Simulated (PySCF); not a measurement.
Gas-phase reaction: GeHCl + 2 Cl = GeCl3 + H

Energies from PySCF, thermal terms from the rigid-rotor harmonic-oscillator model, ideal gas at 1 bar. † marks an energy on the PBE0/def2-TZVP geometry and frequencies. MP2 freezes the core. Open shells (unrestricted): Cl (multiplicity 2, electronic degeneracy 6), GeCl3 (multiplicity 2), H (multiplicity 2); the rest are closed-shell singlets. Spin-orbit splitting is ignored; it lowers the true energy and changes the entropy of Cl. Ge: all electrons, no relativistic terms. GeHCl, GeCl3: computed as isolated molecules; such fragments, hydroxides, amides, oligomers or adducts are transient or little studied in the gas. MP2 isn't extrapolated to the basis-set limit; its ΔH°(298 K) is -325.0 kJ in def2-SVP and -366.1 kJ in def2-TZVPP. The harmonic model lacks anharmonicity and excited electronic states, which grow with temperature; levels with a mode under 35 cm⁻¹ are left out.

```
level              ΔE electronic, kJ  ΔH°(298 K), kJ  ΔS°(298 K), J/K  ΔG°(2000 K), kJ
-----------------  -----------------  --------------  ---------------  ---------------
BLYP/def2-TZVP†                 -280            -287             -150               -9
MP2/def2-TZVPP†                 -358            -366             -150              -88
PBE0/def2-QZVP†                 -334            -342             -150              -63
PBE0/def2-SVP†                  -330            -338             -150              -60
r2SCAN/def2-TZVP†               -352            -360             -150              -81
```
ΔH° is lowest at MP2/def2-TZVPP† and highest at BLYP/def2-TZVP†. No reference value is set beside these.
